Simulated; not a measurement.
Defect: O vacancy in YOF (R-3m), charge state +2. Calculation: PBE, PAW (plane waves to 420 eV).

Cell of 72 host sites held at the relaxed PBE lattice; the Γ point alone; Fermi-Dirac width 0.01 eV, spin-restricted; finite-size errors left in. Static, classical nuclei. The charge state is imposed; whether it is stable for some Fermi level was not computed. Forms of the defect that were not tried may lie lower.

Barriers: single points on a 2×2×2 k-point mesh shifted by half a step along c at the bands' geometries.

The step: a nearby O atom hops onto the vacant site; the atom moves 2.33 Å along (0.28, -0.28, -0.07) of the unit cell; the moving atom starts with neighbours 2 F at 2.78, F at 2.79; 2 O at 2.80; Y at 2.22, Y at 2.24, 2 Y at 2.42 Å and ends with 2 F at 2.78, F at 2.79; 2 O at 2.80; Y at 2.22, Y at 2.24, 2 Y at 2.42 Å.

Task: Predict the migration barrier of this step from PBE, PAW.

Result: 0.67 eV, the same both ways. At the saddle the moving atom has neighbours 2 Y at 2.06 Å. The saddle point's order was not checked, and it lies on a symmetry element of the cell, where a band can be held.
